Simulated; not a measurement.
DFT, PBE, plane waves, the program's default PAW files: diamond-structure Si, atoms displaced (Si16), 16 atoms. Basis and mesh were picked for this test and aren't claimed converged.

* **cell**: 7.68, 7.68, 7.68 Å; 60, 60, 60°
* **distance to the nearest atom**: 2.26 to 2.34 Å
* **task**: single point
* **k mesh**: 4×4×4
* **hamiltonian.xc**: pbe
* **kind of files**: paw
* **scf.occupations.method**: fixed
* **output.forces**: true
* **memory maximum (--max-ram)**: 200GiB
* **accuracy**: medium (default)
* **basis.precision**: auto (default)
* **basis.xc_grid**: 2 (default)
* **scf.eigensolver.kind**: auto (default)
* **scf.mixing.algorithm**: auto (default)
* **scf.mixing.preconditioner**: auto (default)
* **scf.convergence.dr2_threshold**: 3.20383e-07 (default)
* **scf.lower_state_search**: light (default)
* **k-points after symmetry**: 36
* **bands at the start**: 48
* **electrons**: 64
* **plane waves at Γ**: 6231
* **cutoff (eV)**: 420
* **FFT grid**: 54×54×54
* **symmetry operations**: 1

Hardware: Arm Neoverse V2, 96 cores on 1 socket, no SMT, 1 L3 cache group.

Times are wall-clock medians of two to five runs, from launch to exit, with nothing else on the machine. Unless noted, each process is bound to its own block of adjacent cores. The times hold for this build (release build for Arm (Neoverse V2), one process with threads). Scratch files lie in a memory file system.

Started as
```bash
OMP_NUM_THREADS=32 DFT_TIMINGS=1 dft run --backend cpu --threads 32 --max-ram 200GiB --events-out run.ndjson --runs-dir run.runs --progress --plain run.yaml
```
(32 threads, --pin auto (default)) it takes 1.4 s and 6 SCF iterations (all cycles of the run, searches included).

Q: What happens to the run time with 88 threads, --pin off?

A: About 0.88 s (3 runs within 2 %): 1.6× as fast, on 88 cores in place of 32, so 1.7× the core-time. The largest move is in band solves (diag): 0.96 s to 0.45 s. As resolved by the program: eigensolver slots 32 against 36, workers bound true against false. Applications of H to a band go from 23377 to 23379. Change in the result: energy under 0.001 meV/atom, forces (largest component) under 0.001 meV/Å.

Keys are those of the program.
